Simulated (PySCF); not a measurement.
NaH, SMILES [NaH].

The structure is a stationary point at PBE0-D3(BJ)/def2-TZVPD.

All values below come from C-PCM-B3LYP/def2-TZVPD (PySCF 2.14.0).

The values are the electrostatic part of the solvation free energy, E(continuum) − E(gas) at the gas-phase geometry, in a cavity of scaled van der Waals radii (PySCF's table); cavitation and dispersion terms are not included. A continuum can't describe solvent molecules that bind to the metal. In vacuum the orbital gap is 3.50 eV. The dipole moment in vacuum is 5.99 D.

| solvent | ε | ΔG(elec) (kcal/mol) | dipole (D) | gap (eV) |
|---|---|---|---|---|
| water | 78.36 | -15.8 | 8.01 | 5.28 |
| chlorobenzene | 5.70 | -12.4 | 7.67 | 4.88 |
| ethylethanoate | 5.99 | -12.6 | 7.69 | 4.90 |
